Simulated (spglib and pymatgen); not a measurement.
## Cs₂CeO₃ in Cmc2₁

Space group Cmc2₁ (No. 36); a = 11.5477 Å, b = 7.7185 Å, c = 6.4836 Å, α = 90.00°, β = 90.00°, γ = 90.00°

```
atom  site  symmetry       x       y       z
----  ----  --------  ------  ------  ------
Cs      8b         1  0.3345  0.1427  0.2577
Ce      4a       m..  0.0000  0.0925  0.2368
O       8b         1  0.1208  0.0117  0.4940
O       4a       m..  0.0000  0.3533  0.1920
```

In the conventional cell, repeated periodically, the Ce atom at (0.0000, 0.0925, 0.2368) of the first cell is replaced by Sc; no atom relaxes.

Give the symmetry of the changed crystal and its independent sites.

Monoclinic, point group m (order 2, from 4), Pearson symbol mP24. (No energy is implied.) Sites in one of the equivalent settings:

Space group Pm (No. 6); a = 6.4836 Å, b = 11.5477 Å, c = 7.7185 Å, α = 90.00°, β = 90.00°, γ = 90.00°

```tsv
atom	site	symmetry	x	y	z
Cs	2c	1	0.7423	0.3345	0.8573
Cs	2c	1	0.2424	0.3345	0.1427
Ce	1b	m	0.7633	0.5000	0.4075
Ce	1b	m	0.2633	0.5000	0.5925
O	2c	1	0.5060	0.1208	0.9883
O	2c	1	0.0060	0.1208	0.0117
O	1b	m	0.3080	0.5000	0.8533
O	1b	m	0.8080	0.5000	0.1467
Cs	2c	1	0.7423	0.1655	0.3573
Cs	2c	1	0.2424	0.1655	0.6427
Sc	1a	m	0.7633	0.0000	0.9075
Ce	1a	m	0.2633	0.0000	0.0925
O	2c	1	0.5060	0.3792	0.4883
O	2c	1	0.0060	0.3792	0.5117
O	1a	m	0.3080	0.0000	0.3533
O	1a	m	0.8080	0.0000	0.6467
```

Structure: Materials Project mp-768223, relaxed with DFT. (spglib and pymatgen; tolerance 0.01 Å.)
